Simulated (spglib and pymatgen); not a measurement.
Simulated powder pattern, Cu Kα, λ = 1.54184 Å (kinematic, ideal powder, no thermal factors, no anomalous dispersion; the 14 strongest lines at most, above 1 %, up to 2θ = 90°):

| 2θ (°) | I/Imax (%) |
|---|---|
| 28.99 | 100 |
| 33.60 | 33 |
| 36.72 | 2.2 |
| 48.25 | 47 |
| 57.28 | 43 |
| 60.08 | 10 |
| 70.62 | 6.8 |
| 78.08 | 17 |
| 80.52 | 14 |

### Question
Which structure gives this pattern?
A) LiPrSn, P6₃mc (No. 186), a = b = 9.5976 Å, c = 7.7643 Å, α = β = 90.00°, γ = 120.00°
B) Pr(Sn2Rh)2, Pnma (No. 62), a = 18.5983 Å, b = 4.5046 Å, c = 7.2189 Å, α = β = γ = 90.00°
C) Pr2Sn2O7, Fd-3m, origin choice 1 (No. 227), a = b = c = 10.6696 Å, α = β = γ = 90.00°
D) Pr6Ni3Sn14, Pmm2 (No. 25), a = 4.5778 Å, b = 4.5834 Å, c = 27.5927 Å, α = β = γ = 90.00°

### Answer
C, Pr2Sn2O7, Fd-3m, origin choice 1 (No. 227), a = b = c = 10.6696 Å, α = β = γ = 90.00°

Other candidates: LiPrSn, DFT-relaxed, Materials Project mp-1191159; Pr6Ni3Sn14, DFT-relaxed, Materials Project mp-1219950; Pr(Sn2Rh)2, DFT-relaxed, Materials Project mp-1194179.

Coordinates from mp-4394 of the Materials Project (computed, not measured). (spglib and pymatgen; tolerance 0.01 Å.)
